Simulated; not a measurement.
Records of electronic-structure calculations.

From PBE to G0W0: P (layered bulk) (P6_3/mmc). The structure is hexagonal, space group P6_3/mmc (No. 194). The conventional cell has a = 3.247 Å, b = 3.247 Å, c = 10.292 Å, α = 90.00°, β = 90.00°, γ = 120.00°. Nearest to P lie 3 P at 2.25 Å. The calculation used DFT, PBE-D3(BJ), plane waves, PAW; PAW set soft_1 (and 2 further levels or steps), with cutoff 420 eV, 9×9×2 k-mesh, smearing width 0.02 eV, PAW set soft 1, layers per cell 2 in one of its runs. The PBE gap is 0.91 eV, indirect, the G0W0 gap on the mesh is 1.78 eV, from k = (0.111, 0.111, 0.000) to k = (0.000, 0.333, 0.000) and the G0W0 gap over the zone (rigid shift) is 1.76 eV. The GW settings are 9×9×2 mesh, 392 empty bands, screening to 150 eV, PAW set soft_1 files. The known limits are not at the basis limit; coarse k mesh. It took 3 runs, 2.1 min in all on 1 × NVIDIA H100 80GB HBM3 (shared by 6 runs) with 3 threads of AMD EPYC 7R13 (Zen 3), shared host (the runs of this entry). The correction moves the gap on the mesh from 0.93 eV to 1.78 eV (+0.85 eV): the valence edge shifts by −0.68 eV and the conduction edge by +0.17 eV on the run's own scale. Z is 0.74 and 0.77 at the edges, as usual for well-defined quasiparticles. The program's warnings: band table not solved further. The start is a generated structure, not a measured one. The 9×9×2 mesh is coarse for this cell (its supercell is 21 Å along the shortest edge). The RPA ε∞ on it, from the PBE start, is 3.60 and 10.35; such meshes misread the long-range screening, most where the gap is narrow.

```xyz
4
Lattice="3.2473 0.0000 0.0000 -1.6237 2.8123 0.0000 0.0000 0.0000 10.2922" Properties=species:S:1:pos:R:3 pbc="T T T"
P     0.0000    1.8749    3.1964
P     1.6237    0.9374    1.9497
P     1.6237    0.9374    8.3425
P     0.0000    1.8749    7.0959
```

From HSE06 to G0W0: MoP2SeS (van der Waals superlattice) (P3m1). The structure is trigonal, space group P3m1 (No. 156). Conventional cell: a = 3.225 Å, b = 3.225 Å, c = 11.130 Å, α = 90.00°, β = 90.00°, γ = 120.00°. Nearest to Mo lie 3 S at 2.41 Å and 3 Se at 2.53 Å. Nearest to S lie 3 Mo at 2.41 Å. Nearest to Se lie 3 Mo at 2.53 Å. Nearest to P lie 3 P at 2.24 Å. P has 3 P at 2.24 Å nearest. Farther neighbours and most contacts between anions are not listed. The calculation used G0W0 on HSE06, plane waves, PAW; PAW set soft_1 (and 1 further level or step), with cutoff 420 eV, 9×9×2 k-mesh, PAW set soft 1, empty bands 194, screening cutoff 90 eV, screening contour deformation, QP bands (v2, c2), layers per cell 2 in one of its runs. The HSE06 gap is 1.26 eV, indirect, the G0W0 gap on the mesh is 1.20 eV, from k = Γ to k = (0.333, 0.333, 0.000) and the GW settings are 9×9×2 mesh, 194 empty bands, screening to 90 eV, PAW set soft_1 files. The known limits are not at the basis limit; no spin-orbit coupling. It took 2 runs, 2.5 min in all on 1 × NVIDIA H100 80GB HBM3 (shared by 6 runs) with 3 threads of AMD EPYC 7R13 (Zen 3), shared host (the runs of this entry). G0W0 changes the gap by −0.06 eV, from 1.25 eV to 1.20 eV on the mesh: the valence edge shifts by +0.16 eV and the conduction edge by +0.11 eV on the run's own scale. Z is 0.77 and 0.79 at the edges, as usual for well-defined quasiparticles. The structure was built from a prototype and need not be the compound's stable phase. In doubt: masses and optical values from hybrid runs of this build are listed as unsure (in some of the runs), which bears on the screening that GW takes from such a start. The program's warnings: metallic iterate. The structure was relaxed with PBE-D3(BJ). Limits: no spin-orbit coupling. Bands and cutoff are finite, so the gap is not at the basis limit. The miss can reach some tenths of an eV and take either sign; the mesh is an error of its own.

```xyz
5
Lattice="3.2246 0.0000 0.0000 -1.6123 2.7926 0.0000 0.0000 0.0000 11.1299" Properties=species:S:1:pos:R:3 pbc="T T T"
Mo    0.0000    1.8617    3.5261
S     1.6123    0.9309    5.0567
Se    1.6123    0.9309    1.8199
P     1.6123    0.9309    9.2375
P     0.0000    1.8617    7.9870
```

[Paths, hosts, dates, memory and timing lines, banners, echoed tables and standing remarks are left out of the program output.]

[Logs are printed without paths, hosts, clocks, repeated set-up lines and the standing remarks that a program may print on its own settings, such as how far it seeks lower states.]

[Runs of the session that timed out or met a known fault of the program may be left out.]

[Cells called generated may have been cut or substituted from an entry of the Crystallography Open Database or the Materials Project.]

[Hosts, paths, dates, database ids (printed as entryN), source tags and the programs' standing remarks are cut or masked in the printed files.]
